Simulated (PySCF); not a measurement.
Gas-phase reaction: 2 HPO2 + O2 → 2 PO2 + H2O2

Energies from PySCF (xtb for GFN2), thermal terms from the rigid-rotor harmonic-oscillator model, ideal gas at 1 bar. S°(298 K) at PBE0/def2-TZVP differs from the NASA 1993 table for H2O2 (-8 J/mol/K); whether the harmonic model or the table's entry is off was not settled. † marks an energy on the PBE0/def2-TZVP geometry and frequencies; other levels use their own. MP2 freezes the core. 6-31G* has spherical d functions here. Open shells (unrestricted): O2 (multiplicity 3), PO2 (multiplicity 2); the rest are closed-shell singlets. GFN2 has no spin-polarisation term. B3LYP is the form with VWN-RPA correlation. No R ln 2 is added for the mirror-image form of H2O2. HPO2: computed as isolated molecules; such fragments, hydroxides, amides, oligomers or adducts are transient or little studied in the gas. MP2 isn't extrapolated to the basis-set limit; its ΔH°(298 K) is 251.6 kJ in def2-SVP and 199.2 kJ in def2-TZVPP. The harmonic model lacks anharmonicity and excited electronic states, which grow with temperature; levels with a mode under 35 cm⁻¹ are left out. Internal rotation in HPO2, H2O2 is treated as a harmonic vibration of one conformer, which makes the entropy rough. Warning, point group unlike the PBE0 one: H2O2 (GFN2-xTB).

```csv
level,"ΔE electronic, kJ","ΔH°(298 K), kJ","ΔS°(298 K), J/K","ΔG°(1200 K), kJ"
B3LYP/6-31G*,239,239,9,232
B3LYP/def2-TZVP†,212,214,8,209
BLYP/def2-TZVP†,184,186,8,181
GFN2-xTB,15,16,10,9
HF/6-31G*,327,328,8,322
MP2/def2-SVP†,250,252,8,247
PBE/def2-SVP,233,234,9,226
PBE0/def2-TZVP,220,221,8,217
ωB97M-V/def2-TZVP†,243,244,8,240
ωB97X-V/def2-TZVP†,239,241,8,236
```
ΔH° is lowest at GFN2-xTB and highest at HF/6-31G*. No reference value is set beside these.
